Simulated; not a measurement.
Input:

Input for the program:
```yaml
crystal:
  periodic: [false, false, false]
  atoms:
    - {symbol: F, position_ang: [1.52215281, -0.02449207, 0.02666782]}
    - {symbol: Si, position_ang: [0.00000000, 0.00000000, 0.00000000]}
    - {symbol: F, position_ang: [-0.73994970, 1.33066329, -0.00835788]}
    - {symbol: F, position_ang: [-0.78220311, -1.30617122, -0.01830993]}
basis:
  gaussian:
    orbitals: cc-pVTZ-DK
total_charge: 1
magnetization: {spin_polarized: false}
correlation: {method: ccsd_t, electrons: outside_noble_gas}
```

Problem. Which total energy does the run end on?

Solution. -588.93991 Eh (X2C-CCSD(T)/cc-pVTZ-DK). The basis has 124 functions.
